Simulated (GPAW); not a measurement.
# N K ELNES/XANES of rock-salt (TiN)₁₋ₓ(ZrN)ₓ at x = 0.25 from DFT, part 2 of 3

Aim: the N K edge in rock-salt (TiN)₁₋ₓ(ZrN)ₓ at x = 0.25, one member of a composition series.

GPAW 26.7.0; X-ray absorption from dipole matrix elements to empty bands, plane-wave PAW LDA.

So far. Step 3 (Ground state of the crystal): The mesh shows no gap, so the system is treated as a metal and the core electron is put at the Fermi level (neutral cell).

## 5. Spectrum with XCH, N atom 2

The holes are 6.1 Å apart. In GPAW the data set carries the hole's charge, so charge=0 means a charged cell and charge=-1 a neutral one. The excited electron is kept in the cell, where it fills the lowest empty states and screens the hole. After the field has converged, empty bands are computed with the density fixed and the dipole matrix elements are summed.

The absorber has 2 Ti at 2.12 Å, 2 Ti at 2.16 Å and 2 Zr at 2.21 Å (distorted octahedral).

Input file xas.py:

```python
import numpy as np
from ase import Atoms
from ase.parallel import parprint, paropen
from gpaw import GPAW, PW, FermiDirac, Mixer, MixerDif, setup_paths
from gpaw.test import gen
setup_paths.insert(0, '.')
gen('N', name='fch1s', xcname='LDA', corehole=(1, 0, 1), write_xml=True)
from gpaw.mpi import world
world.barrier()

atoms = Atoms('ZrNTiNTiNTiNTiNTiNZrNTiN',
    cell=[[0, 4.3245, 4.3245],
     [4.3245, 0, 4.3245],
     [4.3245, 4.3245, 0]],
    scaled_positions=[[0.9997233, 0.0000606, 0.9994291],
     [0.7497599, 0.2496434, 0.260424],
     [0.9994238, 0.9993918, 0.4999365],
     [0.7495555, 0.2497691, 0.738914],
     [0.0004129, 0.4991951, 0.9999282],
     [0.7442062, 0.7445814, 0.2548041],
     [0.9987383, 0.4994813, 0.4987646],
     [0.7550195, 0.7550479, 0.7439655],
     [0.500543, 0.0000333, 0.9999242],
     [0.2445394, 0.2444559, 0.2546518],
     [0.4987019, 0.0005347, 0.4987213],
     [0.2549022, 0.2551719, 0.74416],
     [0.4999083, 0.5000584, 0.9989772],
     [0.2494659, 0.7496265, 0.260499],
     [0.4993707, 0.4999066, 0.4995374],
     [0.2496872, 0.7497371, 0.7388823]],
    pbc=True)
atoms.calc = calc = GPAW(legacy_gpaw=True, mode=PW(500, force_complex_dtype=True), xc='LDA', setups={1: 'fch1s'},
    kpts={'size': (4, 4, 4), 'gamma': True}, occupations=FermiDirac(0.1),
    charge=-1, mixer=Mixer(0.1, 5, 50), maxiter=150,
    convergence={'density': 0.0001, 'eigenstates': 1e-6}, txt='scf.txt')
energy = atoms.get_potential_energy() + calc.get_reference_energy()
ef = calc.get_fermi_level()
out = dict(energy=energy, fermi=ef, forces=atoms.get_forces().tolist())
parprint(f'all-electron energy {energy:.4f} eV, Fermi level {ef:.4f} eV')
ev = np.array([[calc.get_eigenvalues(k, s) for k in range(len(calc.get_ibz_k_points()))] for s in range(calc.get_number_of_spins())])
out['homo'], out['lumo'], out['counts'] = ev[ev < ef].max(), ev[ev > ef].min(), sorted(set((ev < ef).sum((0, 2)).tolist()))
out['filled'] = (ev[:, 0] < ef).sum(1).tolist()

from ase.units import Ha
from gpaw.xas import dipole_matrix_elements
nb = int(calc.get_number_of_electrons() / 2) + 125
top, nb = nb, nb + 8 + nb // 12
nscf = calc.fixed_density(kpts={'size': (6, 6, 6), 'gamma': True}, nbands=nb,
    convergence={'bands': top, 'eigenstates': 5e-3}, maxiter=60, txt='nscf.txt')
cell = atoms.cell.array
ops = [cell.T @ U.T @ np.linalg.inv(cell.T) for U in nscf.wfs.kd.symmetry.op_scc]
E = np.arange(-6, 30, 0.1)
fwhm = np.interp(E, [4, 25], [0.9, 3.5])
Y, X, zero, highest = 0, 0, 1e9, 1e9
for spin in range(nscf.get_number_of_spins()):
    wfs = nscf.wfs
    mine = wfs.bd.get_slice()  # this rank's bands
    A = dipole_matrix_elements(wfs.setups[1])
    eps = np.zeros((wfs.kd.nibzkpts, nb))
    d = np.zeros((3, A.shape[1], wfs.kd.nibzkpts, nb), complex)
    for kpt in wfs.kpt_u:
        if kpt.s == spin and 1 in kpt.P_ani:
            eps[kpt.k, mine] = kpt.eps_n * Ha
            d[:, :, kpt.k, mine] = (kpt.weight * wfs.nspins / 2) ** 0.5 * np.inner(A, kpt.P_ani[1])
    world.sum(eps)
    world.sum(d)
    T = np.einsum('amkn,bmkn->abkn', d, d.conj()).real
    T = sum(np.einsum('ai,ijkn,bj->abkn', R, T, R) for R in ops) / len(ops)
    empty = eps > ef
    zero, highest = min(zero, eps[empty].min()), min(highest, eps[:, top - 1].min())
    lines = [(eps, T, empty)] if spin == 0 else lines + [(eps, T, empty)]
for eps, T, empty in lines:
    f = np.einsum('aakn->akn', T).reshape(3, -1)
    x = eps.ravel() - zero
    w = np.interp(x, E, fwhm) / 2.35482
    g = np.exp(-0.5 * ((E[:, None] - x) / w) ** 2) / (w * (2 * np.pi) ** 0.5)
    Y = Y + (f * empty.ravel()) @ g.T
    X = X + (f * ~empty.ravel()) @ g.T
out.update(E=E.round(2).tolist(), xas=Y.tolist(), xes=X.tolist(), zero=zero, valid=highest - zero, nk=len(eps), nb=nb)
for i in range(0, len(E), 10):
    parprint(f'{E[i]:7.2f}', *(f'{v:10.3e}' for v in Y[:, i]))
import json
with paropen('out.json', 'w') as f:
    json.dump(out, f)
```

Command:

```sh
> OMP_NUM_THREADS=1 mpirun -n 4 gpaw python xas.py
```

Numbers of over 12 decimals in the logs are rounded to 6 here.

The program printed:

```text
Input parameters:
  charge: -1
  convergence: {density: 0.0001,
                eigenstates: 1e-06}
  kpts: {gamma: True,
         size: (4, 4, 4)}
  maxiter: 150
  mixer: {backend: pulay,
          beta: 0.1,
          method: separate,
          nmaxold: 5,
          weight: 50}
  mode: {ecut: 500.0,
         force_complex_dtype: True,
         name: pw}
  occupations: {fixmagmom: False,
                name: fermi-dirac,
                width: 0.1}
  setups: {1: fch1s}

Initialize ...

[... PAW data sets ...]

Reference energy: -345967.075048  # eV

Spin-paired calculation

[... convergence settings ...]
Symmetries present (total): 1
  [... symmetry matrices ...]

64 k-points: 4 x 4 x 4 Monkhorst-Pack grid + [1/8,1/8,1/8]
36 k-points in the irreducible part of the Brillouin zone
       k-points in crystal coordinates                weights
   0:     0.00000000    0.00000000    0.00000000          1/64
   1:     0.00000000    0.00000000    0.25000000          2/64
   2:     0.00000000    0.00000000    0.50000000          1/64
   3:     0.00000000    0.25000000   -0.25000000          2/64
   4:     0.00000000    0.25000000    0.00000000          2/64
   5:     0.00000000    0.25000000    0.25000000          2/64
   6:     0.00000000    0.25000000    0.50000000          2/64
   7:     0.00000000    0.50000000    0.00000000          1/64
   8:     0.00000000    0.50000000    0.25000000          2/64
   9:     0.00000000    0.50000000    0.50000000          1/64
          ...
  35:     0.50000000    0.50000000    0.50000000          1/64

Wave functions: Plane wave expansion
  Cutoff energy: 500.000 eV
  Number of coefficients (min, max): 4088, 4128
  Pulay-stress correction: 0.000000 eV/Ang^3 (de/decut=0.000000)
  Using FFTW library
  Wavefunction extrapolation:
    Improved wavefunction reuse through dual PAW basis

Occupation numbers: Fermi-Dirac:
  width: 0.1000  # eV

Eigensolver
   Davidson(niter=2)

Densities:
  Coarse grid: 32*32*32 grid
  Fine grid: 64*64*64 grid
  Total Charge: 0.000000

Density mixing:
  Method: separate
  Backend: pulay
  Linear mixing parameter: 0.1
  old densities: 5
  Width of damping distribution: 1.1
  Damping of long wavelength oscillations: 50

[... Hamiltonian set-up ...]
Number of atoms: 16
Number of atomic orbitals: 136
Number of bands in calculation: 87
Number of valence electrons: 137
Bands to converge: occupied

... initialized

Initializing position-dependent things.

Density initialized from atomic densities
Creating initial wave functions:
  87 bands from LCAO basis set

                    Ti

                    N
               Ti
             N  Zr
              N     Zr
        N    Ti   N

            N  Ti
        Ti   N     Ti
       N

Atomic positions and initial magnetic moments

Positions:
   0 Zr     4.322293    8.645335    4.323565    ( 0.0000,  0.0000,  0.0000)
   1 N      2.205786    4.368540    4.321920    ( 0.0000,  0.0000,  0.0000)
   2 Ti     6.483845    6.483984    8.643878    ( 0.0000,  0.0000,  0.0000)
   3 N      4.275560    6.436886    4.321579    ( 0.0000,  0.0000,  0.0000)
   4 Ti     6.482959    4.325975    2.160555    ( 0.0000,  0.0000,  0.0000)
   5 N      4.321843    4.320220    6.438262    ( 0.0000,  0.0000,  0.0000)
   6 Ti     4.316914    6.475951    6.479051    ( 0.0000,  0.0000,  0.0000)
[...]
13 N      4.368288    2.205343    4.320575    ( 0.0000,  0.0000,  0.0000)
  14 Ti     4.322096    4.319778    4.321375    ( 0.0000,  0.0000,  0.0000)
  15 N      6.437535    4.275069    4.322010    ( 0.0000,  0.0000,  0.0000)

Unit cell:
           periodic     x           y           z      points  spacing
  1. axis:    yes    0.000000    4.324500    4.324500    32     0.1560
  2. axis:    yes    4.324500    0.000000    4.324500    32     0.1560
  3. axis:    yes    4.324500    4.324500    0.000000    32     0.1560

  Lengths:   6.115767   6.115767   6.115767
  Angles:   60.000000  60.000000  60.000000

Effective grid spacing dv^(1/3) = 0.1703

iter:   1  -197.329984
iter:   2  -185.035949   -0.33  -1.00
iter:   3  -176.187863   +0.28  -1.12
iter:   4  -176.049869   -0.68  -1.46
iter:   5  -176.283454   -1.54  -1.52
iter:   6  -175.941678   -1.02  -1.52
iter:   7  -175.752554   -2.08  -1.93
iter:   8  -175.746748   -1.95  -2.07
iter:   9  -175.731423c  -2.11  -2.33
iter:  10  -175.722169c  -3.03  -2.72
iter:  11  -175.719804c  -3.09  -2.88
iter:  12  -175.718451c  -3.24  -2.94
iter:  13  -175.718398c  -3.81  -3.20
iter:  14  -175.718412c  -4.42  -3.27
iter:  15  -175.718326c  -4.57  -3.38
iter:  16  -175.718326c  -5.15  -3.58
iter:  17  -175.718305c  -5.54  -3.69
iter:  18  -175.718306c  -5.81  -3.82
iter:  19  -175.718315c  -5.99  -4.05c
iter:  20  -175.718313c  -6.54c -4.31c

Converged after 20 iterations.

Dipole moment: (-0.003640, 0.434952, 0.196975) |e|*Ang

Energy contributions relative to reference atoms: (reference = -345967.075048)

Kinetic:       +113.633999
Potential:     -122.437350
External:        +0.000000
XC:            -166.331133
Entropy (-ST):   -0.264339
Local:           -0.451660
SIC:             +0.000000
--------------------------
Free energy:   -175.850482
Extrapolated:  -175.718313

Showing only first 2 kpts
 Kpt  Band  Eigenvalues  Occupancy
  0    66      9.91309    2.00000
  0    67     11.67242    1.99464
  0    68     11.67421    1.99454
  0    69     11.67715    1.99438

  1    66     10.35562    2.00000
  1    67     12.03175    1.82190
  1    68     12.03335    1.81929
[...]
Fermi level: 12.26429

No gap
No difference between direct/indirect transitions

Forces in eV/Ang:
  0 Zr   -0.96343   -0.03655   -0.00914
  1 N     0.08609    0.06183    0.00194
  2 Ti   -0.03210    1.19407    0.01644
  3 N    -0.12841   -0.12281    0.00255
  4 Ti   -0.02803   -0.04875    1.07076
  5 N    -0.06831    0.01482   -0.05486
  6 Ti    0.02021    0.03479    0.02219
[...]
13 N    -0.00836   -0.00720    0.01498
 14 Ti    1.18490   -0.02573   -0.00789
 15 N     0.01287   -0.00200   -0.00091
Scalar-relativistic atomic LDA calculation for N (Nitrogen, Z=7)
Core hole in 1s state (1s occupation: 1.0)
300 radial gridpoints.
|------------------------------------------------|
|------------------------------------------------|
[... the atom generator's iteration count ...]

Energy contributions:
-------------------------
Kinetic:      +38.530757
XC:            -4.452581
Potential:    -72.816894
-------------------------
Total:        -38.738717

state      eigenvalue         ekin         rmax
-----------------------------------------------
1s^1.0 :   -16.643762    23.347388        0.145
2s^2.0 :    -1.332146     3.154276        0.915
2p^3.0 :    -0.925852     2.958273        0.782
-----------------------------------------------
(units: Bohr and Hartree)

Generating PAW setup
Kinetic energy of the core from tauc = 23.362075
Cutoffs:
rc(s)=1.140
rc(p)=1.000
rc(d)=1.090
rc(vbar)=1.120
rc(comp)=1.090
rc(nct)=1.140

Kinetic energy of the core states: 23.347388
Charge: 1.0
Core electrons: 1.0
Valence electrons: 5.0
Pseudo-core charge: 0.003881
Shape function alpha=8.417
Pseudo-electron charge 4.904142
state    eigenvalue         norm
--------------------------------
2s(2) :    -1.332146     1.098259
*s    :    -0.332146
2p(3) :    -0.925852     0.901248
*p    :     0.074148
*d    :     0.000000
--------------------------------

Diagonalizing with gridspacing h=0.050

state   all-electron     PAW
-------------------------------
2s:      -1.332146    -1.333594
2p:      -0.925852    -0.929974
*d:                   -0.063788
*f:                   -0.013854
-------------------------------
all-electron energy -346142.7934 eV, Fermi level 12.2643 eV
[...]
27.00  1.315e-04  1.317e-04  1.369e-04
  28.00  1.347e-04  1.347e-04  1.465e-04
  29.00  1.412e-04  1.410e-04  1.502e-04
```

Elapsed: 7.3 min, on 4 MPI ranks of Intel Xeon Platinum 8488C (Sapphire Rapids), shared host; peak memory 1.1 GiB; 29 min of CPU time.

The N K spectrum, N atom 2, excited-electron core hole (neutral cell) (energy from the lowest empty level; intensity scaled to a mean of 1 over the first 20 eV):

```csv
E (eV),isotropic,ε ∥ x,ε ∥ z
-2.0,0.00,0.00,0.00
-1.5,0.00,0.00,0.00
-1.0,0.01,0.01,0.00
-0.5,0.12,0.13,0.09
0.0,0.63,0.69,0.50
0.5,1.19,1.32,0.91
1.0,1.44,1.52,1.27
1.5,1.79,1.54,2.29
2.0,1.95,1.45,2.93
2.5,1.84,1.38,2.75
3.0,1.66,1.35,2.28
3.5,1.44,1.29,1.72
4.0,1.23,1.00,1.67
4.5,0.80,0.52,1.36
5.0,0.57,0.49,0.71
5.5,0.81,1.08,0.25
6.0,1.20,1.67,0.27
6.5,1.43,1.88,0.52
7.0,1.49,1.84,0.80
7.5,1.27,1.46,0.91
8.0,0.94,1.01,0.80
8.5,0.76,0.80,0.69
9.0,0.79,0.80,0.76
9.5,0.94,0.92,0.98
10.0,1.12,1.07,1.24
10.5,1.28,1.20,1.45
11.0,1.39,1.30,1.59
11.5,1.47,1.37,1.67
12.0,1.47,1.39,1.62
12.5,1.34,1.31,1.40
13.0,1.10,1.12,1.07
13.5,0.84,0.88,0.75
14.0,0.63,0.68,0.54
14.5,0.51,0.54,0.45
15.0,0.45,0.46,0.44
15.5,0.45,0.43,0.49
16.0,0.48,0.45,0.56
16.5,0.52,0.48,0.62
17.0,0.55,0.50,0.63
17.5,0.53,0.50,0.59
18.0,0.49,0.47,0.51
18.5,0.43,0.44,0.43
19.0,0.39,0.40,0.37
19.5,0.36,0.37,0.33
20.0,0.34,0.35,0.31
20.5,0.32,0.33,0.31
21.0,0.32,0.32,0.31
21.5,0.32,0.32,0.33
22.0,0.33,0.33,0.34
22.5,0.36,0.36,0.37
23.0,0.40,0.40,0.41
23.5,0.47,0.48,0.46
24.0,0.56,0.57,0.54
24.5,0.68,0.69,0.64
25.0,0.80,0.81,0.75
25.5,0.91,0.92,0.87
26.0,0.99,1.00,0.97
26.5,1.05,1.05,1.05
27.0,1.09,1.07,1.11
27.5,1.11,1.08,1.16
28.0,1.13,1.10,1.19
28.5,1.15,1.12,1.21
29.0,1.17,1.15,1.22
29.5,1.19,1.17,1.22
```

Main maxima below 24 eV (height): 1.9 eV (1.96), 6.9 eV (1.50), 11.8 eV (1.48) and 17.0 eV (0.55). A K edge sees empty p states; the first features are N p mixed into the empty d states of the Ti and Zr neighbours, and the broad ones above probably into the cations' higher empty bands.

The total-energy difference is 401.65 eV. One term is added: -7.76 eV, since the hole is spin-paired here and a spin-polarised one costs that much less in the free atom (computed apart). The photon energy is then 393.89 eV. The functional leaves an error in such absolute values: in the free atom LDA prices this hole 3.5 eV below PBE (computed apart), and PBE is itself good to a few eV.

## 6. Reference energy of the cell

The absorbing element, whose data set is made anew, changes for the next run, so it gets a reference energy of its own.

Input file scf.py:

```python
import numpy as np
from ase import Atoms
from ase.parallel import parprint, paropen
from gpaw import GPAW, PW, FermiDirac, Mixer, MixerDif, setup_paths
from gpaw.test import gen
setup_paths.insert(0, '.')
gen('Ti', name='nch1s', xcname='LDA', corehole=(1, 0, 0), write_xml=True)
from gpaw.mpi import world
world.barrier()

atoms = Atoms('ZrNTiNTiNTiNTiNTiNZrNTiN',
    cell=[[0, 4.3245, 4.3245],
     [4.3245, 0, 4.3245],
     [4.3245, 4.3245, 0]],
    scaled_positions=[[0.9997233, 0.0000606, 0.9994291],
     [0.7497599, 0.2496434, 0.260424],
     [0.9994238, 0.9993918, 0.4999365],
     [0.7495555, 0.2497691, 0.738914],
     [0.0004129, 0.4991951, 0.9999282],
     [0.7442062, 0.7445814, 0.2548041],
     [0.9987383, 0.4994813, 0.4987646],
     [0.7550195, 0.7550479, 0.7439655],
     [0.500543, 0.0000333, 0.9999242],
     [0.2445394, 0.2444559, 0.2546518],
     [0.4987019, 0.0005347, 0.4987213],
     [0.2549022, 0.2551719, 0.74416],
     [0.4999083, 0.5000584, 0.9989772],
     [0.2494659, 0.7496265, 0.260499],
     [0.4993707, 0.4999066, 0.4995374],
     [0.2496872, 0.7497371, 0.7388823]],
    pbc=True)
atoms.calc = calc = GPAW(legacy_gpaw=True, mode=PW(500, force_complex_dtype=True), xc='LDA', setups={2: 'nch1s'},
    kpts={'size': (4, 4, 4), 'gamma': True}, occupations=FermiDirac(0.1),
    charge=0, mixer=Mixer(0.1, 5, 50), maxiter=150,
    convergence={'density': 0.0001, 'eigenstates': 1e-6}, txt='scf.txt')
energy = atoms.get_potential_energy() + calc.get_reference_energy()
ef = calc.get_fermi_level()
out = dict(energy=energy, fermi=ef, forces=atoms.get_forces().tolist())
parprint(f'all-electron energy {energy:.4f} eV, Fermi level {ef:.4f} eV')
ev = np.array([[calc.get_eigenvalues(k, s) for k in range(len(calc.get_ibz_k_points()))] for s in range(calc.get_number_of_spins())])
out['homo'], out['lumo'], out['counts'] = ev[ev < ef].max(), ev[ev > ef].min(), sorted(set((ev < ef).sum((0, 2)).tolist()))
out['filled'] = (ev[:, 0] < ef).sum(1).tolist()
import json
with paropen('out.json', 'w') as f:
    json.dump(out, f)
```

Command:

```sh
> OMP_NUM_THREADS=1 mpirun -n 4 gpaw python scf.py
```

The program printed:

```text
Input parameters:
  convergence: {density: 0.0001,
                eigenstates: 1e-06}
  kpts: {gamma: True,
         size: (4, 4, 4)}
  maxiter: 150
  mixer: {backend: pulay,
          beta: 0.1,
          method: separate,
          nmaxold: 5,
          weight: 50}
  mode: {ecut: 500.0,
         force_complex_dtype: True,
         name: pw}
  occupations: {fixmagmom: False,
                name: fermi-dirac,
[...]
4s(2) :    -0.168799     0.990650
3p(6) :    -1.425558     0.436626
4p(0) :    -0.056429     0.981035
3d(2) :    -0.164024     0.588737
*d    :     0.835976
--------------------------------

Diagonalizing with gridspacing h=0.050

state   all-electron     PAW
-------------------------------
3s:      -2.287902    -2.288205
3p:      -1.425558    -1.426242
3d:      -0.164024    -0.164519
*f:                    0.065395
-------------------------------
all-electron energy -346544.4393 eV, Fermi level 12.1930 eV
[key lines of the parts left out:]
Converged after 18 iterations.
Dipole moment: (0.226286, 0.434333, 0.196160) |e|*Ang
Free energy:   -160.760775
Fermi level: 12.19300
```

It took 87 s on 4 MPI ranks; peak memory 0.41 GiB; 5.8 min of CPU time.

Reference energy: -346544.439 eV with the cores included.

(Part 2 of 3 ends here.)

[Banner, clock and machine lines of the logs are left out without a mark of their own.]

[Logs are printed without paths, hosts, clocks, repeated set-up lines and the standing remarks that a program may print on its own settings, such as how far it seeks lower states.]

[Hosts, paths, dates, database ids (printed as entryN), source tags and the programs' standing remarks are cut or masked in the printed files.]

[Lists of maxima count a maximum above −3 eV only where it reaches 4 % of the highest in the window and stands out from its surroundings by 2 % of it (1.5 % where it reaches 55 %); shoulders and weaker maxima are passed over, and of the rest the first, up to two pre-edge ones and the few strongest are named.]
